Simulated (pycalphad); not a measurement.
# Phase fractions of Al-58.15Sn (wt.%)

Source of the numbers: pycalphad with the COST 507 light-alloy database (1999); pressure 1 atm. The database dates from 1999; later assessments differ in places, in temperatures and in the compounds included. Amounts are mole fractions of atoms.

| T (K) | LIQUID | FCC_A1 | BCT_A5 |
|---|---|---|---|
| 900 | 1.000 | - | - |
| 850 | 0.519 | 0.481 | - |
| 800 | 0.357 | 0.643 | - |
| 750 | 0.307 | 0.693 | - |
| 700 | 0.281 | 0.719 | - |
| 650 | 0.265 | 0.735 | - |
| 600 | 0.255 | 0.745 | - |
| 550 | 0.249 | 0.751 | - |
| 500 | - | 0.758 | 0.242 |
| 450 | - | 0.759 | 0.241 |
| 400 | - | 0.759 | 0.241 |
| 350 | - | 0.760 | 0.240 |

FCC_A1 is fcc; BCT_A5 is bct (Sn).
